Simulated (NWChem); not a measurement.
|  | SMILES | formula | geometry optimised at |
|---|---|---|---|
| A | CC1=COC1 | C4H6O | B3LYP/6-31G* (spherical d) |
| B | C=C=COC | C4H6O | B3LYP/6-31G* (spherical d) |
| C | C/N=C\[SiH3] | C2H7NSi | B3LYP/6-31G* (spherical d) |
| D | C/C=N\[SiH3] | C2H7NSi | B3LYP/6-31G* (spherical d) |

Task: Rank by solvation free energy in water, lowest first, as NWChem gives it at B3LYP/6-31G* with SMD on gas-phase geometries. Flexible species stand in one conformer each, which need not be the lowest.

Result: A (-2.2 kcal/mol), C (-1.4 kcal/mol), D (-0.3 kcal/mol), B (0.4 kcal/mol)
